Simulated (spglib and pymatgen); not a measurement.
Total pair distribution g(r) of the ideal crystal, all pairs weighted alike, broadened by a Gaussian of σ = 0.08 Å:

```
r (Å) | g(r)
      2.6 |  0.00
      2.7 |  0.04
      2.8 | #### 0.49
      2.9 | ############### 1.70
      3.0 | ####################### 2.60
      3.1 | ############################## 3.37
      3.2 | ######################### 2.76
      3.3 | ############### 1.66
      3.4 | ############## 1.61
      3.5 | ################## 1.99
      3.6 | ############## 1.53
      3.7 | ####### 0.75
      3.8 | ##### 0.52
      3.9 | ########### 1.21
      4.0 | ################### 2.09
      4.1 | ############# 1.44
      4.2 | ###### 0.64
      4.3 | #### 0.46
      4.4 | ### 0.39
      4.5 | ## 0.21
      4.6 | # 0.11
      4.7 | ## 0.24
      4.8 | ## 0.23
      4.9 | ## 0.25
      5.0 | ######## 0.86
      5.1 | ############# 1.42
      5.2 | ########### 1.25
      5.3 | ######### 1.01
      5.4 | ######### 1.05
      5.5 | ######### 0.97
      5.6 | ########### 1.23
      5.7 | ############## 1.55
      5.8 | ########### 1.20
      5.9 | ########### 1.23
      6.0 | ############ 1.36
```

To which candidate does the pair distribution belong?
A) Lu6Te2Au, Pnma (No. 62), a = 21.2337 Å, b = 4.0165 Å, c = 11.3587 Å, α = β = γ = 90.00°
B) Lu2Te5O13, P-1 (No. 2), a = 6.8094 Å, b = 8.6114 Å, c = 10.4915 Å, α = 88.09°, β = 86.58°, γ = 74.52°
C) LuBiTe3, R3m, hexagonal axes (No. 160), a = b = 4.3692 Å, c = 31.8205 Å, α = β = 90.00°, γ = 120.00°

A, Lu6Te2Au, Pnma (No. 62), a = 21.2337 Å, b = 4.0165 Å, c = 11.3587 Å, α = β = γ = 90.00°

Other candidates: LuBiTe3, DFT-relaxed, Materials Project mp-1222293; Lu2Te5O13, DFT-relaxed, Materials Project mp-557829.

Coordinates from mp-1199600 of the Materials Project (computed, not measured). Worked out with spglib and pymatgen to 0.01 Å.
